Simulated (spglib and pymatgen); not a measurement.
A powder of RbRuF6 is trigonal.

Simulated powder pattern, Co Kα, λ = 1.79026 Å (kinematic, ideal powder, no thermal factors, no anomalous dispersion; the 18 strongest lines at most, above 1 %, up to 2θ = 90°):

```tsv
2θ (°)	I/Imax (%)
20.66	13
26.95	100
31.64	65
34.19	4.8
42.03	15
44.06	4.1
47.60	11
50.63	64
55.54	15
59.06	6.7
65.34	9.7
66.07	7.5
72.03	9.9
72.72	21
76.11	11
78.46	9.4
85.42	7.5
88.68	8.7
```

Index the lines and give the lattice centring and cell parameters.

Centring R, a = b = 7.684 Å, c = 7.551 Å, α = β = 90.00°, γ = 120.00°. Lines: 20.66° (1 0 -1 1), 26.95° (1 1 -2 0), 31.64° (0 1 -1 2), 34.19° (0 2 -2 1), 42.03° (2 0 -2 2), 44.06° (2 1 -3 1), 47.60° (3 0 -3 0), 50.63° (1 2 -3 2), 55.54° (2 2 -4 0), 59.06° (1 0 -1 4), 65.34° (3 1 -4 2), 66.07° (0 2 -2 4), 72.03° (0 4 -4 2), 72.72° (2 1 -3 4), 76.11° (4 1 -5 0), 78.46° (2 3 -5 2), 85.42° (1 3 -4 4), 88.68° (3 3 -6 0). The structure behind the pattern has space group R-3m, hexagonal axes (No. 166); the lines alone need not fix it.

Coordinates from mp-8014 of the Materials Project (computed, not measured). Analysis: spglib and pymatgen, 0.01 Å.
